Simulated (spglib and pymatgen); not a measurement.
Total pair distribution g(r) of the ideal crystal, all pairs weighted alike, broadened by a Gaussian of σ = 0.08 Å:

```
r (Å) | g(r)
      1.7 |  0.00
      1.8 |  0.03
      1.9 | ##### 0.55
      2.0 | ################### 2.19
      2.1 | ################ 1.84
      2.2 | ### 0.32
      2.3 |  0.01
      2.4 |  0.00
      2.5 |  0.05
      2.6 | ##### 0.55
      2.7 | ############# 1.54
      2.8 | ################## 2.10
      2.9 | ###################### 2.51
      3.0 | ######## 0.92
      3.1 | # 0.08
      3.2 | ### 0.30
      3.3 | ################### 2.23
      3.4 | ############################## 3.47
      3.5 | ########## 1.13
      3.6 | # 0.10
      3.7 | ### 0.33
      3.8 | ########### 1.26
      3.9 | ######### 1.07
      4.0 | ######## 0.88
      4.1 | ################ 1.88
      4.2 | ######### 1.08
      4.3 | # 0.13
      4.4 |  0.00
      4.5 |  0.01
      4.6 | # 0.17
      4.7 | ######### 1.09
      4.8 | ############## 1.67
      4.9 | ##### 0.62
      5.0 | ## 0.18
      5.1 | ######## 0.96
      5.2 | ############# 1.48
      5.3 | ###### 0.65
      5.4 | ########### 1.25
      5.5 | ##################### 2.46
      5.6 | ############## 1.61
      5.7 | ###### 0.75
      5.8 | ################## 2.05
      5.9 | ################# 1.96
      6.0 | ####### 0.86
```

To which candidate does the pair distribution belong?
A) KRb2ScF6, Fm-3m (No. 225), a = b = c = 9.1989 Å, α = β = γ = 90.00°
B) Rb2ScAgF6, Fm-3m (No. 225), a = b = c = 8.9860 Å, α = β = γ = 90.00°
C) Cs2RbScF6, Fm-3m (No. 225), a = b = c = 9.5191 Å, α = β = γ = 90.00°

C, Cs2RbScF6, Fm-3m (No. 225), a = b = c = 9.5191 Å, α = β = γ = 90.00°

Other candidates: Rb2ScAgF6, DFT-relaxed, Materials Project mp-1110600; KRb2ScF6, DFT-relaxed, Materials Project mp-9349.

Structure: Materials Project mp-1111963, relaxed with DFT. Analysis: spglib and pymatgen, 0.01 Å.
